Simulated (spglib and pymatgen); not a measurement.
## LaAuO$_{2}$: one structure

A powder of LaAuO$_{2}$ is hexagonal.

Simulated powder pattern, Co Kα, λ = 1.79026 Å (kinematic, ideal powder, no thermal factors, no anomalous dispersion; the 18 strongest lines at most, above 1 %, up to 2θ = 90°):

```json
[
 {"2θ (°)": "17.31", "I/Imax (%)": "2.9"},
 {"2θ (°)": "32.18", "I/Imax (%)": "90"},
 {"2θ (°)": "35.03", "I/Imax (%)": "35"},
 {"2θ (°)": "35.66", "I/Imax (%)": "100"},
 {"2θ (°)": "40.90", "I/Imax (%)": "28"},
 {"2θ (°)": "47.42", "I/Imax (%)": "1.5"},
 {"2θ (°)": "54.92", "I/Imax (%)": "21"},
 {"2θ (°)": "55.03", "I/Imax (%)": "39"},
 {"2θ (°)": "63.25", "I/Imax (%)": "24"},
 {"2θ (°)": "65.19", "I/Imax (%)": "13"},
 {"2θ (°)": "66.92", "I/Imax (%)": "35"},
 {"2θ (°)": "67.32", "I/Imax (%)": "17"},
 {"2θ (°)": "70.79", "I/Imax (%)": "6.6"},
 {"2θ (°)": "72.37", "I/Imax (%)": "9.2"},
 {"2θ (°)": "74.02", "I/Imax (%)": "4.3"},
 {"2θ (°)": "80.47", "I/Imax (%)": "1.9"},
 {"2θ (°)": "81.50", "I/Imax (%)": "7.1"},
 {"2θ (°)": "88.66", "I/Imax (%)": "10"}
]
```

### Question
Assign Miller indices and find the cell.

### Answer
Centring P, a = 3.8755 Å, b = 3.8755 Å, c = 11.8963 Å, α = 90.00°, β = 90.00°, γ = 120.00°. Lines: 17.31° (0002), 32.18° (1 0 -1 1), 35.03° (0004), 35.66° (1 0 -1 2), 40.90° (1 0 -1 3), 47.42° (1 0 -1 4), 54.92° (1 0 -1 5), 55.03° (1 1 -2 0), 63.25° (1 0 -1 6), 65.19° (2 0 -2 1), 66.92° (1 1 -2 4), 67.32° (2 0 -2 2), 70.79° (2 0 -2 3), 72.37° (1 0 -1 7), 74.02° (0008), 80.47° (1 1 -2 6), 81.50° (2 0 -2 5), 88.66° (2 0 -2 6). The structure behind the pattern has space group P6₃/mmc (No. 194); the lines alone need not fix it.

Coordinates from mp-997003 of the Materials Project (computed, not measured). By spglib and pymatgen, symprec 0.01 Å.
